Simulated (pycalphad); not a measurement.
CALPHAD calculation (pycalphad, COST 507 light-alloy database (1999)), 1 atm. The database dates from 1999; later assessments differ in places, in temperatures and in the compounds included. Diffusion is slow at the low end, where real alloys seldom reach equilibrium.

How does the equilibrium phase assembly of Ti-0.8384Mo (wt.%) change on cooling from 2850 K to 500 K?


```tsv
T (K)	phases above	phases below
1943.8	LIQUID	BCC_A2 + LIQUID
1943.1	BCC_A2 + LIQUID	BCC_A2
1145.0	BCC_A2	BCC_A2 + HCP_A3
953.5	BCC_A2 + HCP_A3	HCP_A3
868.4	HCP_A3	BCC_A2 + HCP_A3
```
Changes were sought between steps of 50 K, so a narrower field can be missed.

BCC_A2 is bcc; HCP_A3 is hcp.
